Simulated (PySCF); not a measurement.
Gas-phase reaction: GeH4 + 4 O ⇌ Ge(OH)4

Computed with PySCF and rigid-rotor harmonic-oscillator thermochemistry at 1 bar. † marks an energy on the PBE0/def2-TZVP geometry and frequencies; other levels use their own. MP2 freezes the core. 6-31G* has spherical d functions here. Open shells (unrestricted): O (multiplicity 3); the rest are closed-shell singlets. Spin-orbit splitting is ignored; it lowers the true energy and changes the entropy of O. B3LYP is the form with VWN-RPA correlation. Ge: all electrons, no relativistic terms. Ge(OH)4: computed as isolated molecules; such fragments, hydroxides, amides, oligomers or adducts are transient or little studied in the gas. MP2 isn't extrapolated to the basis-set limit.

| level | ΔH°(298 K), kJ |
|---|---|
| B3LYP/6-31G* | [?] |
| B3LYP/def2-TZVP† | [?] |
| BLYP/def2-TZVP† | -2039 |
| M06-2X/def2-TZVP† | -2132 |
| MP2/def2-TZVPP† | -2172 |
| PBE/def2-TZVP† | [?] |
| PBE0/def2-QZVP† | -2037 |
| PBE0/def2-SVP† | [?] |
| LDA/def2-TZVP† | -2536 |

Question: What belongs in the gaps?

Answer: 
- B3LYP/6-31G*, ΔH°(298 K), kJ: -1896
- B3LYP/def2-TZVP†, ΔH°(298 K), kJ: -1994
- PBE/def2-TZVP†, ΔH°(298 K), kJ: -2137
- PBE0/def2-SVP†, ΔH°(298 K), kJ: -1987
